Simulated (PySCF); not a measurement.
Gas-phase reaction: In₂O + 2 F ⇌ 2 InF + O

Computed with PySCF (xtb for GFN2) and rigid-rotor harmonic-oscillator thermochemistry at 1 bar. † marks an energy on the PBE0/def2-TZVP geometry and frequencies; other levels use their own. CCSD(T) freezes the core. Open shells (unrestricted): F (multiplicity 2, electronic degeneracy 6), O (multiplicity 3, electronic degeneracy 9); the rest are closed-shell singlets. GFN2 has no spin-polarisation term. Spin-orbit splitting is ignored; it lowers the true energy and changes the entropy of F, O. In: scalar-relativistic def2 core potential, no spin-orbit coupling. CCSD(T) isn't extrapolated to the basis-set limit; its ΔH°(298 K) is -268.5 kJ in def2-SVP and -286.2 kJ in def2-TZVPP. The harmonic model lacks anharmonicity and excited electronic states, which grow with temperature; levels with a mode under 35 cm⁻¹ are left out. Soft modes under 120 cm⁻¹ make the harmonic entropy rough for In₂O.

ΔH° and ΔS° at 298 K: CCSD(T)/def2-SVP† -269 kJ, 8 J/K; GFN2-xTB -69 kJ, 21 J/K; PBE/def2-TZVP† -312 kJ, 8 J/K; LDA/def2-TZVP† -329 kJ, 8 J/K.

Task: With the heat capacities included, give log10 K (1 bar) at 1200, 1400, 1600, 1800, 2000 K from CCSD(T)/def2-SVP†, GFN2-xTB, PBE/def2-TZVP†, LDA/def2-TZVP†.

Result: 
```
T (K)  CCSD(T)/def2-SVP†  GFN2-xTB  PBE/def2-TZVP†  LDA/def2-TZVP†
-----  -----------------  --------  --------------  --------------
1200                11.8       3.8            13.7            14.5
1400                10.1       3.3            11.7            12.4
1600                 8.8       3.0            10.2            10.8
1800                 7.8       2.7             9.1             9.6
2000                 7.0       2.4             8.1             8.6
```
